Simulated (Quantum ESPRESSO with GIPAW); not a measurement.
# From a shielding tensor to span, skew and asymmetry: 19F in Cs2NaScF6

A GIPAW calculation (PBEsol, plane-wave PAW, Quantum ESPRESSO with GIPAW in a patched development version; no macroscopic shape term) gives this shielding tensor, in ppm and Cartesian axes, for one F site of Cs2NaScF6 (atom 5; bound to ScNaCs4; site symmetry 4mm):

```
     82.53        0.00        0.00
      0.00       82.53        0.00
      0.00        0.00      279.26
```

The cell is the Fm-3m form of a database entry, atoms relaxed, static and at 0 K, with no spin-orbit coupling beside its heavy atoms.

**Task.** Find the isotropic shielding, the principal values, span and skew, and the reduced anisotropy and asymmetry.

1. The isotropic value is a third of the trace: (82.53 + 82.53 + 279.26) / 3 = 148.1 ppm.

2. Line positions depend to first order on the symmetric part alone, (σ + σᵀ)/2, which here differs from the tensor by rounding at most. Less the isotropic value it is

```
    -65.58        0.00        0.00
      0.00      -65.58        0.00
      0.00        0.00      131.15
```

3. For this traceless matrix D, let p = tr(D²)/6 = 4300 and q = det(D)/2 = 281999. With φ = arccos(q / p^(3/2)) / 3 = 0.00°, the eigenvalues are 2√p cos(φ + 120°·m): 131.2, -65.6 and -65.6. So σ11 = 82.5, σ22 = 82.5 and σ33 = 279.3 ppm.

4. Span Ω = σ33 − σ11 = 196.7 ppm. Skew κ = 3(σ_iso − σ22)/Ω = 1.00.

5. In the Haeberlen order, zz is the value farthest from σ_iso (279.3), yy the nearest (82.5). The reduced anisotropy is σ_zz − σ_iso = 131.2 ppm and η = (σ_yy − σ_xx)/(σ_zz − σ_iso) = 0.00. η = 0 and κ = ±1 follow from the axis through the site.

6. From the shielding alone, a static powder pattern of a rigid site is 196.7 ppm wide, with its peak 196.7 ppm from the most shielded edge; dipolar couplings among these abundant spins would blur it.

Measured cost of this study's runs, whether or not they are used above (Cs2NaScF6, 10 atoms), all on 4 MPI ranks of Arm Neoverse V1, shared host:

| program | run | level | k-mesh | cutoff | runs | wall time |
| --- | --- | --- | --- | --- | --- | --- |
| Quantum ESPRESSO's pw.x | SCF | PBEsol | 3×3×3 | 75 Ry | 2 | 52 to 59 s each |
| Quantum ESPRESSO's pw.x | relaxation of atoms | PBEsol | 3×3×3 | 65 Ry | 1 | 2 min |
| Quantum ESPRESSO's gipaw.x | NMR shieldings | PBEsol | 3×3×3 | 75 Ry | 1 | 9.3 min |
| Quantum ESPRESSO's pw.x | SCF | PBEsol | 4×4×4 | 75 Ry | 1 | 1.7 min |
| Quantum ESPRESSO's gipaw.x | NMR shieldings | PBEsol | 4×4×4 | 75 Ry | 1 | 18 min |
| Quantum ESPRESSO's pw.x | SCF | Wu-Cohen | 3×3×3 | 75 Ry | 1 | 68 s |
| Quantum ESPRESSO's gipaw.x | NMR shieldings | Wu-Cohen | 3×3×3 | 75 Ry | 1 | 9.8 min |
| Quantum ESPRESSO's pw.x | SCF (altered settings) | PBEsol | 1×1×1 | 75 Ry | 1 | 31 s |
| Quantum ESPRESSO's gipaw.x | NMR shieldings (altered settings) | PBEsol | 1×1×1 | 75 Ry | 1 | 2.3 min |

Each time is that of one step. Some steps read the files of earlier runs, which need not all be listed here.

[Banner, clock, file and message-heading lines were taken out of the pw.x and gipaw.x logs.]

[Logs are printed without paths, hosts, clocks, repeated set-up lines and the standing remarks that a program may print on its own settings, such as how far it seeks lower states.]

[Hosts, paths, dates, database ids (printed as entryN), source tags and the programs' standing remarks are cut or masked in the printed files.]

[This study's Quantum ESPRESSO runs used a patched development version (8.0dev).]
